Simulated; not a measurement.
System: bromo(trihydroxy)silane, sum formula H₃SiO₃Br, net charge 0, singlet state. 
Geometry from a B3LYP-D3(BJ)/def2-TZVP optimisation:
```
Si
O 1 1.6237
H 2 0.9607 1 118.73
O 1 1.6237 2 109.65 3 66.22
H 4 0.9607 1 118.73 2 -173.34
O 1 1.6237 2 109.65 3 -173.34
H 6 0.9607 1 118.73 2 66.22
Br 1 2.2457 2 109.29 3 -53.56
```

Wanted: vertical ionisation energy (to the doublet state of charge +1; each state is the SCF solution reached for its spin; the molecule has degenerate orbitals, so one determinant may break the symmetry), in eV. Valence correlation only, unless marked. UHF or UKS for open shells. No spin-orbit coupling. Frozen are the shells of the preceding noble gas and the d and f shells that filled before the atom's block. Non-relativistic. Basis-set limits of correlation are two-point, X^-3; Hartree-Fock from the larger set. The bracket is a focal-point correction in the basis named.

RI-MP2/CBS(def2-TZVPPD,def2-QZVPPD)+[CCSD(T)-MP2]/def2-TZVPPD gives 11.18 eV.

Problem. Another calculation gave 10.65 eV. Which level was it?
(A) r2SCAN/def2-TZVPD
(B) B2PLYP/def2-TZVPD
(C) PBE/def2-TZVPD
(D) B3LYP/def2-TZVPD

Solution. A, r2SCAN/def2-TZVPD. The others give 10.84 (B3LYP), 10.96 (B2PLYP), 10.39 (PBE) eV.
